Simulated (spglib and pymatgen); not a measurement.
LiSbWO6: orthorhombic, a = 4.7593 Å, b = 17.7407 Å, c = 5.0939 Å, α = 90.00°, β = 90.00°, γ = 90.00°.

Task: Give the spacings of the planes (203) and (0 2 -1) and the angle between them.

Result: d(203) = 1.382 Å, d(0 2 -1) = 4.417 Å, angle between normals 134.9°; both lie in the zone [-3 1 2].

Task: Compute d for (313) and (323) and their interplanar angle.

Result: d(313) = 1.157 Å, d(323) = 1.149 Å, angle between normals 3.7°; both lie in the zone [-1 0 1].

Task: Give the spacings of the planes (-2 -1 3) and (-2 3 3) and the angle between them.

Result: d(-2 -1 3) = 1.378 Å, d(-2 3 3) = 1.346 Å, angle between normals 17.6°; both lie in the zone [-3 0 -2].

The structure is the DFT-relaxed one (GGA, GGA+U or r2SCAN) of Materials Project entry mp-17290. Analysis: spglib and pymatgen, 0.01 Å.
